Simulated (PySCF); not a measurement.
Exercise with solution: entropy of an ideal gas

disilene cation (H₄Si₂), SMILES [SiH2]=[SiH2] (connectivity only; charge and spin as stated), charge +1, multiplicity 2.

Geometry: PBE0-D3(BJ)/def2-TZVP. The multiplicity is an assumed one; other spin states were not compared.

PBE0-D3(BJ)/def2-TZVP run with PySCF gives the harmonic wavenumbers 354, 369, 393, 521, 536, 599, 847, 933, 2280, 2281, 2323, 2331 cm⁻¹ and the rotational temperatures 3.6909, 0.2888, 0.2679 K. The molar mass is 60.20 g/mol, the symmetry number 4, the spin multiplicity 2.

Work out the entropy at 298.15 K and 1 atm in the rigid-rotor, harmonic-oscillator model.


Translation (Sackur–Tetrode at 1 atm): S = R[1.5 ln M + 2.5 ln T − 1.16487] = 159.9 J/(mol K).
Rotation: q = (√π/σ) T^1.5/√(θA θB θC) = 4270, S = R[ln q + 3/2] = 82.0 J/(mol K).
Vibration: with u = 1.4388 ν/T, each mode gives R[u/(e^u − 1) − ln(1 − e^−u)]:
```csv
ν (cm⁻¹),modes,u,S (J/(mol K))
354,1,1.71,4.80
369,1,1.78,4.54
393,1,1.90,4.14
521,1,2.51,2.54
536,1,2.59,2.40
599,1,2.89,1.89
847,1,4.09,0.72
933,1,4.50,0.51
```
The stiffer modes add less than 0.005 each. Sum 21.5 J/(mol K).
Spin: R ln 2 = 5.8 J/(mol K).
Total 269.1 J/(mol K); the program's own thermochemistry gives 269.1. Translation makes up 59 % and vibration 8 %. Anharmonicity, hindered rotation and orbital degeneracy are left out.
